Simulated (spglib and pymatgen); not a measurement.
Tl3VSe4 in I-43m

Space group I-43m (No. 217); a = 7.839 Å, b = 7.839 Å, c = 7.839 Å, α = 90.00°, β = 90.00°, γ = 90.00°

```
atom  site  symmetry       x       y       z
----  ----  --------  ------  ------  ------
V       2a      -43m  0.0000  0.0000  0.0000
Tl      6b     -42.m  0.0000  0.0000  0.5000
Se      8c       .3m  0.3319  0.3319  0.3319
```

Q: Describe the stacking of atomic layers parallel to (211) and the surface mesh of an ideal cut.

A: Surface mesh 6.789 Å × 11.086 Å, angle 90.0°, area 75.26 Å². The stacking repeats (up to a lateral shift) every 3.200 Å. Layers (atoms within 0.1 Å grouped), per mesh:

```csv
layer,height (Å),atoms,gap to next (Å)
1,0.00,V Tl Se,1.07
2,1.07,Se3,0.53
3,1.60,Tl2,1.60
```

The structure is the DFT-relaxed one (GGA, GGA+U or r2SCAN) of Materials Project entry mp-1025549. Analysis: spglib and pymatgen, 0.01 Å.
